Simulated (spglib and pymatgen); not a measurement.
Space group P6₃/mmc (No. 194); a = 8.114 Å, b = 8.114 Å, c = 7.860 Å, α = 90.00°, β = 90.00°, γ = 120.00°

```
atom  site  symmetry       x       y       z
----  ----  --------  ------  ------  ------
Ho      2b      -6m2  0.0000  0.0000  0.2500
Ho      6h       mm2  0.5081  0.0163  0.2500
Si     12k       .m.  0.1670  0.3339  0.0002
Rh      4f       3m.  0.3333  0.6667  0.0309
```

In the conventional cell, repeated periodically, the Rh atom at (0.3333, 0.6667, 0.0309) of the first cell is removed; no atom relaxes.

Q: Which space group has the crystal after this change?

A: Trigonal, point group 3m (order 6, from 24), Pearson symbol hP23. Sites in one of the equivalent settings:

Space group P3m1 (No. 156); a = 8.1140 Å, b = 8.1140 Å, c = 7.8603 Å, α = 90.00°, β = 90.00°, γ = 120.00°

| atom | site | symmetry | x | y | z |
|---|---|---|---|---|---|
| Ho | 1a | 3m. | 0.0000 | 0.0000 | 0.7500 |
| Ho | 1a | 3m. | 0.0000 | 0.0000 | 0.2500 |
| Ho | 3d | .m. | 0.0163 | 0.5081 | 0.7500 |
| Ho | 3d | .m. | 0.5081 | 0.0163 | 0.2500 |
| Si | 3d | .m. | 0.3339 | 0.1670 | 0.9998 |
| Si | 3d | .m. | 0.1670 | 0.3339 | 0.0002 |
| Si | 3d | .m. | 0.1670 | 0.3339 | 0.4998 |
| Si | 3d | .m. | 0.3339 | 0.1670 | 0.5002 |
| Rh | 1c | 3m. | 0.6667 | 0.3333 | 0.9691 |
| Rh | 1b | 3m. | 0.3333 | 0.6667 | 0.4691 |
| Rh | 1c | 3m. | 0.6667 | 0.3333 | 0.5309 |

Structure: Materials Project mp-17485, relaxed with DFT. Worked out with spglib and pymatgen to 0.01 Å.
